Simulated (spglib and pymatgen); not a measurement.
```cif
data_Ge4Rh4Tm2
_chemical_formula_sum 'Tm2 Ge4 Rh4'
_space_group_name_H-M_alt 'I4/mmm'
_space_group_IT_number 139
_space_group_name_Hall '-I 4 2'
_cell_length_a 4.08786
_cell_length_b 4.08786
_cell_length_c 10.23028
_cell_angle_alpha 90.000
_cell_angle_beta 90.000
_cell_angle_gamma 90.000
loop_
_atom_site_label
_atom_site_type_symbol
_atom_site_symmetry_multiplicity
_atom_site_Wyckoff_symbol
_atom_site_fract_x
_atom_site_fract_y
_atom_site_fract_z
_atom_site_occupancy
Tm1 Tm 2 a 0.00000 0.00000 0.00000 1
Ge1 Ge 4 e 0.00000 0.00000 0.37928 1
Rh1 Rh 4 d 0.00000 0.50000 0.25000 1
```

**Question.** What layers does a cut along (101) meet, and what is the surface unit cell?

**Answer.** Surface mesh 4.088 Å × 5.875 Å, angle 110.4°, area 22.52 Å². The stacking repeats (up to a lateral shift) every 3.796 Å. Layers (atoms within 0.1 Å grouped), per mesh:

```
layer  height (Å)  atoms  gap to next (Å)
-----  ----------  -----  ---------------
1            0.00     Rh             0.49
2            0.49     Ge             0.92
3            1.41     Ge             0.49
4            1.90     Rh             0.95
5            2.85     Tm             0.95
```

Structure: Materials Project mp-570843, relaxed with DFT. By spglib and pymatgen, symprec 0.01 Å.
